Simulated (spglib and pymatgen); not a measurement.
```cif
data_S12Ti8
_chemical_formula_sum 'Ti8 S12'
_space_group_name_H-M_alt 'C2/m'
_space_group_IT_number 12
_space_group_name_Hall '-C 2y'
_cell_length_a 5.95239
_cell_length_b 10.29337
_cell_length_c 6.03742
_cell_angle_alpha 90.000
_cell_angle_beta 109.169
_cell_angle_gamma 90.000
loop_
_space_group_symop_operation_xyz
  'x, y, z'
  '-x, -y, -z'
  '-x, y, -z'
  'x, -y, z'
  'x+1/2, y+1/2, z'
  '-x+1/2, -y+1/2, -z'
  '-x+1/2, y+1/2, -z'
  'x+1/2, -y+1/2, z'
loop_
_atom_site_label
_atom_site_type_symbol
_atom_site_symmetry_multiplicity
_atom_site_Wyckoff_symbol
_atom_site_fract_x
_atom_site_fract_y
_atom_site_fract_z
_atom_site_occupancy
Ti1 Ti 4 g 0.00000 0.32699 0.00000 1
Ti2 Ti 2 a 0.00000 0.00000 0.00000 1
Ti3 Ti 2 d 0.00000 0.50000 0.50000 1
S1 S 8 j 0.25032 0.16741 0.25581 1
S2 S 4 i 0.24884 0.50000 0.24616 1
```

Problem. List the strongest reflections for Cu Kα radiation (λ = 1.54184 Å).

Solution. Simulated powder pattern, Cu Kα, λ = 1.54184 Å (kinematic, ideal powder, no thermal factors, no anomalous dispersion; the 30 strongest lines at most, above 1 %, up to 2θ = 90°):

| 2θ (°) | d (Å) | I/Imax (%) | hkl |
|---|---|---|---|
| 15.54 | 5.703 | 27 | (001) |
| 17.23 | 5.147 | 4.0 | (020) |
| 17.98 | 4.934 | 9.1 | (110) |
| 20.12 | 4.413 | 8.7 | (-1 1 1) |
| 23.28 | 3.821 | 5.8 | (021) |
| 27.09 | 3.291 | 4.2 | (111) |
| 30.49 | 2.932 | 5.6 | (-2 0 1) |
| 30.52 | 2.929 | 10 | (130) |
| 31.39 | 2.850 | 2.8 | (-1 1 2) |
| 34.86 | 2.573 | 1.6 | (040) |
| 35.23 | 2.548 | 2.5 | (-2 2 1) |
| 36.80 | 2.443 | 50 | (-2 0 2) |
| 36.82 | 2.441 | 100 | (131) |
| 40.15 | 2.246 | 2.5 | (201) |
| 40.19 | 2.244 | 5.3 | (-1 3 2) |
| 47.85 | 1.901 | 1.6 | (003) |
| 48.20 | 1.888 | 2.3 | (132) |
| 52.70 | 1.737 | 16 | (202) |
| 52.73 | 1.736 | 32 | (-1 3 3) |
| 53.34 | 1.718 | 31 | (-3 3 1) |
| 53.41 | 1.716 | 15 | (060) |
| 55.90 | 1.645 | 1.6 | (330) |
| 65.47 | 1.426 | 7.8 | (004) |
| 66.52 | 1.406 | 7.5 | (400) |
| 66.61 | 1.404 | 15 | (-2 6 2) |
| 78.28 | 1.221 | 4.6 | (-4 0 4) |
| 78.34 | 1.221 | 9.1 | (262) |
| 89.28 | 1.097 | 6.9 | (333)+(422) |
| 89.31 | 1.097 | 6.7 | (-3 3 5) |
| 89.35 | 1.096 | 6.7 | (064) |

Coordinates from mp-1101099 of the Materials Project (computed, not measured). Worked out with spglib and pymatgen to 0.01 Å.
